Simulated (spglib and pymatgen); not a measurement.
**Li2Pd: one structure**

This cell was written in a non-standard basis with a shifted origin.

```yaml
crystal:
  lattice:
    - [-2.10256, 3.64174, 0.00000]
    - [2.10256, -3.64174, 2.67986]
    - [2.10256, 3.64174, -2.67986]
  atoms:
    - { symbol: Li, position: [0.39739, 0.39931, 0.02163] }
    - { symbol: Li, position: [0.06406, 0.73265, 0.35496] }
    - { symbol: Pd, position: [0.23072, 0.56598, 0.68829] }
```

Question: What is the symmetry of this crystal? Give space group, standard cell and sites.

Answer: Hexagonal, point group 6/mmm, Pearson symbol hP3; the primitive cell holds 3 atoms. Sites, in one of the equivalent choices of origin:

Space group P6/mmm (No. 191); a = 4.205 Å, b = 4.205 Å, c = 2.680 Å, α = 90.00°, β = 90.00°, γ = 120.00°

| atom | site | symmetry | x | y | z |
|---|---|---|---|---|---|
| Li | 2d | -6m2 | 0.3333 | 0.6667 | 0.5000 |
| Pd | 1a | 6/mmm | 0.0000 | 0.0000 | 0.0000 |

The structure is the DFT-relaxed one (GGA, GGA+U or r2SCAN) of Materials Project entry mp-728. By spglib and pymatgen, symprec 0.01 Å.
